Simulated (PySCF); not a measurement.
Gas-phase reaction: SnF₃ + Br₂ + 3 CF₃ → SnBr₂ + 3 CF₄

Computed with PySCF and rigid-rotor harmonic-oscillator thermochemistry at 1 bar. † marks an energy on the PBE0/def2-TZVP geometry and frequencies. MP2 and CCSD(T) freeze the core. Open shells (unrestricted): SnF₃ (multiplicity 2), CF₃ (multiplicity 2); the rest are closed-shell singlets. B3LYP is the form with VWN-RPA correlation. Sn: scalar-relativistic def2 core potential, no spin-orbit coupling. Br: all electrons, no relativistic terms. SnF₃: computed as isolated molecules; such fragments, hydroxides, amides, oligomers or adducts are transient or little studied in the gas. MP2 isn't extrapolated to the basis-set limit. CCSD(T) isn't extrapolated to the basis-set limit.

```tsv
level	ΔH°(298 K), kJ
B3LYP/def2-TZVP†	(withheld)
CCSD(T)/def2-SVP†	-931
HF/def2-TZVP†	-720
MP2/def2-TZVPP†	(withheld)
PBE0/def2-QZVP†	-817
```

### Question
Fill in the missing entries.

### Answer

- B3LYP/def2-TZVP†, ΔH°(298 K), kJ: -792
- MP2/def2-TZVPP†, ΔH°(298 K), kJ: -891
